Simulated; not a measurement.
# How fast states decay through VCuO3, part 2 of 2

Aim: the decay constants that govern tunnelling through VCuO3.

PBE DFT, plane waves, PAW files (the session's first sound run).

So far, decay constant at the filling level, zone centre (Å⁻¹): step 3 (decaying states in the gap, plane (001), k-mesh 7×5×5) 0.293; step 5 (plane (100), k-mesh 5×5×7) 0.304.

## (7) Complex bands at another level, cutoff 500 eV

This step: r2SCAN DFT, plane waves, PAW files; complex bands by layer matching along the plane's normal.

The complex bands at that level, over its own gap, at (0, 0) and (-0.4557, 0.0026).

Input file input.yaml:

```yaml
crystal:
  lattice:
    - [3.222381, 0.0, 0.0]
    - [0.078402, 5.009641, 0.0]
    - [-1.462863, -1.970802, 4.958362]
  atoms:
    - { symbol: V, position: [0.744608, 0.34456, 0.136666] }
    - { symbol: Cu, position: [0.37682, 0.95694, 0.441526] }
    - { symbol: O, position: [0.799573, 0.063122, 0.246103] }
    - { symbol: O, position: [0.593905, 0.211727, 0.797828] }
    - { symbol: O, position: [0.293694, 0.537951, 0.255777] }
kpoints:
  mp_grid: { grid: [7, 5, 5] }
scf:
  occupations: { method: fixed }
hamiltonian:
  xc: r2scan
output:
  eigenvalues: true
  transmission:
    leads: [[0, 0]]
    kpoints: [[0.0, 0.0], [-0.4557, 0.0026]]
    e_range: [-1.0, 1.81]
    de: 0.07
```

Started as:

```
$ dft run input.yaml --threads 2 --pin off --max-ram 4096MiB --backend cpu --events-out ev --progress --plain --runs-dir out
```

Wall time 45 s (2 threads of Intel Xeon 6975P-C (Granite Rapids), shared host); peak memory 0.7 GiB; 88 s of CPU time.

Numbers from this step:

| Property | Result |
| --- | --- |
| level to which the leads are filled | 0.4305 eV from the Fermi level |
| decay constant at the filling level, zone centre | 0.3007 Å⁻¹ |
| decay constant at the filling level, slowest listed point | 0.3007 Å⁻¹ |

K parallel (0, 0); values up to 1.5 1/Å, a degenerate pair printed once or twice; energies at which all values exceed this have no row. Table of Im kz of the slowest decaying states by energy, zero at the highest filled level on the SCF mesh:

| energy (eV) | decay 1 (Å⁻¹) | decay 2 (Å⁻¹) | decay 3 (Å⁻¹) | decay 4 (Å⁻¹) |
| --- | --- | --- | --- | --- |
| -1.00 | 0.410 | 0.515 | 0.794 | 0.929 |
| -0.86 | 0.269 | 0.369 | 0.500 | 0.716 |
| -0.79 | 0.204 | 0.446 | 0.541 | 0.640 |
| -0.65 | 0.289 | 0.290 | 0.764 | 0.970 |
| -0.58 | 0.115 | 0.771 | 1.00 | 1.04 |
| -0.44 | 0.622 | 0.790 | 0.950 | 1.01 |
| -0.30 | 0.855 | 0.914 | 1.03 | 1.21 |
| -0.23 | 0.777 | 0.981 | 1.11 | 1.24 |
| -0.09 | 0.114 | 0.224 | 0.718 | 1.04 |
| -0.02 | 0.168 | 0.264 | 0.703 | 1.06 |
| 0.12 | 0.232 | 0.317 | 0.680 | 1.08 |
| 0.26 | 0.273 | 0.350 | 0.661 | 1.09 |
| 0.33 | 0.288 | 0.362 | 0.652 | 1.10 |
| 0.47 | 0.311 | 0.379 | 0.636 | 1.11 |
| 0.54 | 0.320 | 0.384 | 0.627 | 1.11 |
| 0.68 | 0.334 | 0.388 | 0.610 | 1.12 |
| 0.82 | 0.343 | 0.386 | 0.592 | 1.13 |
| 0.89 | 0.346 | 0.381 | 0.582 | 1.13 |
| 1.03 | 0.348 | 0.366 | 0.561 | 1.13 |
| 1.10 | 0.348 | 0.354 | 0.550 | 1.13 |
| 1.24 | 0.321 | 0.344 | 0.506 | 0.543 |
| 1.38 | 0.265 | 0.336 | 0.441 | 0.549 |
| 1.45 | 0.223 | 0.330 | 0.408 | 0.546 |
| 1.59 | 0.312 | 0.331 | 0.538 | 1.13 |
| 1.66 | 0.280 | 0.299 | 0.532 | 1.13 |
| 1.80 | 0.0640 | 0.257 | 0.519 | 1.13 |

K parallel (-0.4557, 0.0026); values up to 1.5 1/Å, a degenerate pair printed once or twice; energies at which all values exceed this have no row. The Im kz of the slowest decaying states by energy, zero at the highest filled level on the SCF mesh:

| energy (eV) | decay 1 (Å⁻¹) | decay 2 (Å⁻¹) | decay 3 (Å⁻¹) | decay 4 (Å⁻¹) |
| --- | --- | --- | --- | --- |
| -1.00 | 0.323 | 0.340 | 0.796 | 0.858 |
| -0.86 | 0.140 | 0.168 | 0.231 | 0.724 |
| -0.72 | 0.185 | 0.268 | 0.633 | 1.06 |
| -0.58 | 0.199 | 0.229 | 0.333 | 0.556 |
| -0.44 | 0.319 | 0.557 | 0.984 | 1.10 |
| -0.30 | 0.164 | 0.265 | 0.426 | 0.577 |
| -0.16 | 0.387 | 0.440 | 0.533 | 0.603 |
| -0.02 | 0.485 | 0.527 | 0.627 | 0.646 |
| 0.12 | 0.522 | 0.548 | 0.733 | 0.745 |
| 0.26 | 0.487 | 0.599 | 0.809 | 0.832 |
| 0.40 | 0.440 | 0.644 | 0.729 | 0.854 |
| 0.54 | 0.380 | 0.639 | 0.674 | 0.920 |
| 0.68 | 0.296 | 0.609 | 0.648 | 0.964 |
| 0.82 | 0.125 | 0.525 | 0.662 | 0.973 |
| 0.96 | 0.384 | 0.694 | 0.986 | 1.01 |
| 1.10 | 0.247 | 0.248 | 0.718 | 0.995 |
| 1.24 | 0.232 | 0.267 | 0.738 | 0.980 |
| 1.38 | 0.119 | 0.218 | 0.755 | 0.963 |
| 1.52 | 0.164 | 0.769 | 0.947 | 0.955 |
| 1.66 | 0.168 | 0.259 | 0.779 | 0.929 |
| 1.80 | 0.220 | 0.291 | 0.784 | 0.906 |

At the listed wavevectors the last open channel is at -0.16 eV and the next at +0.89 eV on the grid. At +0.40 eV, the grid energy nearest the filling level (the middle of the gap on the SCF mesh), the slowest state at the listed wavevectors decays with κ = 0.301 Å⁻¹, its amplitude falling by e over 3.3 Å; the first such run, plane (001), gave 0.293 Å⁻¹ over as many of its listed wavevectors.

## (8) The same cell, other settings: output.transmission.temperature = 150.0

This step: PBE DFT, plane waves, PAW files; complex bands by layer matching along the plane's normal; changed: output.transmission.temperature = 150.0.

This run repeats an earlier one, its twin (the complex run, plane (001)), with one setting changed (output.transmission.temperature; files written aside). It is meant to test how the leads' temperature enters. Where the input is shown as a difference, that is against the step before, not the twin.

input.yaml, as its differences from that of step 7:

```diff
@@ -16,3 +16,3 @@
 hamiltonian:
-  xc: r2scan
+  xc: pbe
 output:
@@ -21,4 +21,5 @@
     leads: [[0, 0]]
-    kpoints: [[0.0, 0.0], [-0.4557, 0.0026]]
-    e_range: [-1.0, 1.81]
+    kpoints: [[0.0, 0.0], [-0.4557, 0.0026], [-0.3125, 0.4792]]
+    e_range: [-1.0, 1.77]
     de: 0.07
+    temperature: 150.0
```

Elapsed: 25 s, on 2 threads; peak memory 0.51 GiB.

This step gave:

| Property | Result |
| --- | --- |
| free energy | -11241.0907 eV |
| Fermi energy | 4.982 eV |
| gap on the k-mesh | 0.8283 eV |
| level to which the leads are filled | 0.4141 eV from the Fermi level |
| decay constant at the filling level, zone centre | 0.2930 Å⁻¹ |
| decay constant at the filling level, slowest listed point | 0.293 Å⁻¹ |

K parallel (0, 0); values up to 1.5 1/Å, a degenerate pair printed once or twice; energies at which all values exceed this have no row. The Im kz of the slowest decaying states by energy, zero at the highest filled level on the SCF mesh:

| energy (eV) | decay 1 (Å⁻¹) | decay 2 (Å⁻¹) | decay 3 (Å⁻¹) | decay 4 (Å⁻¹) |
| --- | --- | --- | --- | --- |
| -1.00 | 0.367 | 0.449 | 0.769 | 0.948 |
| -0.79 | 0.218 | 0.402 | 0.559 | 0.588 |
| -0.58 | 0.183 | 0.761 | 0.986 | 1.03 |
| -0.44 | 0.541 | 0.774 | 0.999 | 1.01 |
| -0.23 | 0.798 | 0.939 | 1.10 | 1.23 |
| -0.02 | 0.151 | 0.249 | 0.702 | 1.04 |
| 0.19 | 0.245 | 0.325 | 0.665 | 1.07 |
| 0.40 | 0.293 | 0.363 | 0.636 | 1.09 |
| 0.54 | 0.313 | 0.376 | 0.619 | 1.10 |
| 0.75 | 0.332 | 0.379 | 0.591 | 1.11 |
| 0.96 | 0.340 | 0.364 | 0.560 | 1.12 |
| 1.17 | 0.325 | 0.337 | 0.523 | 1.12 |
| 1.31 | 0.276 | 0.329 | 0.453 | 0.534 |
| 1.52 | 0.0832 | 0.306 | 0.342 | 0.526 |
| 1.73 | 0.114 | 0.255 | 0.507 | 1.12 |

K parallel (-0.4557, 0.0026); values up to 1.5 1/Å, a degenerate pair printed once or twice; energies at which all values exceed this have no row. Im kz of the slowest decaying states against energy, zero at the highest filled level on the SCF mesh:

| energy (eV) | decay 1 (Å⁻¹) | decay 2 (Å⁻¹) | decay 3 (Å⁻¹) | decay 4 (Å⁻¹) |
| --- | --- | --- | --- | --- |
| -1.00 | 0.316 | 0.437 | 0.616 | 0.924 |
| -0.79 | 0.107 | 0.146 | 0.244 | 0.689 |
| -0.58 | 0.182 | 0.207 | 0.314 | 0.553 |
| -0.44 | 0.262 | 0.548 | 0.981 | 1.09 |
| -0.23 | 0.293 | 0.351 | 0.449 | 0.585 |
| -0.02 | 0.479 | 0.532 | 0.599 | 0.619 |
| 0.19 | 0.503 | 0.569 | 0.766 | 0.767 |
| 0.40 | 0.425 | 0.639 | 0.697 | 0.856 |
| 0.54 | 0.360 | 0.623 | 0.650 | 0.920 |
| 0.75 | 0.190 | 0.536 | 0.641 | 0.983 |
| 0.96 | 0.306 | 0.686 | 1.000 | 1.01 |
| 1.17 | 0.231 | 0.260 | 0.715 | 0.983 |
| 1.31 | 0.145 | 0.225 | 0.730 | 0.964 |
| 1.52 | 0.206 | 0.745 | 0.938 | 0.966 |
| 1.73 | 0.214 | 0.284 | 0.749 | 0.916 |

K parallel (-0.3125, 0.4792); values up to 1.5 1/Å, a degenerate pair printed once or twice; energies at which all values exceed this have no row. Table of Im kz of the slowest decaying states by energy, zero at the highest filled level on the SCF mesh:

| energy (eV) | decay 1 (Å⁻¹) | decay 2 (Å⁻¹) | decay 3 (Å⁻¹) | decay 4 (Å⁻¹) |
| --- | --- | --- | --- | --- |
| -1.00 | 0.0619 | 0.389 | 0.445 | 0.876 |
| -0.86 | 0.168 | 0.413 | 0.911 | 0.964 |
| -0.72 | 0.217 | 0.282 | 0.337 | 0.863 |
| -0.58 | 0.307 | 0.329 | 0.801 | 1.06 |
| -0.44 | 0.437 | 0.705 | 1.07 | 1.08 |
| -0.30 | 0.184 | 0.612 | 0.732 | 1.07 |
| -0.16 | 0.128 | 0.660 | 0.781 | 1.06 |
| -0.02 | 0.161 | 0.687 | 0.813 | 1.05 |
| 0.12 | 0.205 | 0.239 | 0.707 | 0.831 |
| 0.26 | 0.294 | 0.317 | 0.723 | 0.838 |
| 0.40 | 0.341 | 0.361 | 0.740 | 0.838 |
| 0.47 | 0.356 | 0.376 | 0.748 | 0.835 |
| 0.61 | 0.373 | 0.395 | 0.761 | 0.825 |
| 0.75 | 0.373 | 0.403 | 0.749 | 0.811 |
| 0.89 | 0.352 | 0.397 | 0.688 | 0.819 |
| 1.03 | 0.272 | 0.371 | 0.526 | 0.891 |
| 1.17 | 0.212 | 0.367 | 0.368 | 0.894 |
| 1.31 | 0.363 | 0.386 | 0.412 | 0.896 |
| 1.45 | 0.362 | 0.367 | 0.433 | 0.896 |
| 1.59 | 0.296 | 0.317 | 0.441 | 0.896 |
| 1.73 | 0.187 | 0.439 | 0.895 | 0.970 |

The temperature enters the conductance and not T(E) itself. No conductance was computed here for it to change.

## (9) A check of the settings

This step: PBE DFT, plane waves, PAW files; complex bands by layer matching along the plane's normal; changed: scf.occupations = null, scf.max_iter = 100.

This run repeats an earlier one, its twin (the complex run, plane (001)), with two settings changed (scf.occupations.method, scf.max_iter; files written aside). The setting was drawn as a possible misstep, on purpose. Where the input is shown as a difference, that is against the step before, not the twin.

input.yaml, as its differences from that of step 8:

```diff
@@ -14,3 +14,3 @@
 scf:
-  occupations: { method: fixed }
+  max_iter: 100
 hamiltonian:
@@ -24,2 +24 @@
     de: 0.07
-    temperature: 150.0
```

Elapsed: 0.02 s, on 2 threads; peak memory 0.05 GiB.

The run ended with an error.

The program's message: “Error: YAML parse error: `scf.occupations.method` is required: fixed only where the cell keeps a band gap throughout the run, explicit beside scf.occupations.values (under evaluate: without them), els …”

The change that led to it: scf.occupations = null.

## (10) Outcome

```yaml
band_gap: 0.772 eV
least_decay_constant_at_mid_gap_normal_to_001: 0.293 Å⁻¹
least_decay_constant_at_mid_gap_normal_to_100: 0.238 Å⁻¹
least_decay_constant_on_a_mesh_normal_to_001: 0.291 Å⁻¹
least_decay_constant_r2scan: 0.301 Å⁻¹
```

**Reading.** With PBE, the slowest decay at the wavevectors tried is κ = 0.238 Å⁻¹, normal to (100). Through such a film the transmission near mid-gap falls as exp(−2κd), a factor of ten every 4.8 Å. The decay depends on direction: 1.2 times faster normal to (001). A free electron under a barrier of half the gap would need a mass of 0.56 mₑ to decay at this rate. The slowest decay isn't at the zone centre. With r2SCAN the gap goes from 0.772 to 0.806 eV and the decay constant, over the first 2 listed wavevectors, from 0.293 to 0.301 Å⁻¹. These runs allow no spin polarisation; should a d or f shell be partly filled, a magnetic state could lie lower and have another gap. A semilocal functional narrows gaps, so real decay constants are likely larger.

[Logs are printed without paths, hosts, clocks, repeated set-up lines and the standing remarks that a program may print on its own settings, such as how far it seeks lower states.]

[Hosts, paths, dates, database ids (printed as entryN), source tags and the programs' standing remarks are cut or masked in the printed files.]
